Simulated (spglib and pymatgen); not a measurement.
Space group Pc (No. 7); a = 4.286 Å, b = 8.578 Å, c = 7.425 Å, α = γ = 90.00°, β = 125.22°

```json
[
 {"atom": "Cu", "site": "2a", "symmetry": "1", "x": "0.7130", "y": "0.6230", "z": "0.2763"},
 {"atom": "Cu", "site": "2a", "symmetry": "1", "x": "0.7496", "y": "0.1297", "z": "0.2606"},
 {"atom": "I", "site": "2a", "symmetry": "1", "x": "0.9670", "y": "0.6263", "z": "0.0221"},
 {"atom": "I", "site": "2a", "symmetry": "1", "x": "0.9974", "y": "0.1234", "z": "0.0139"}
]
```

Q: How many optical modes are there at Γ, of which symmetry, and which show in IR and Raman spectra?

A: Point group m, 8 atoms in the primitive cell, 24 modes. Γ = 12A' + 12A''. Acoustic: 2A' + A''. IR active: 10A' + 11A''. Raman active: 10A' + 11A''. Silent: none. (Labels as in phonopy's character tables, standard setting.)

Structure: Materials Project mp-673245, relaxed with DFT. Worked out with spglib and pymatgen to 0.01 Å.
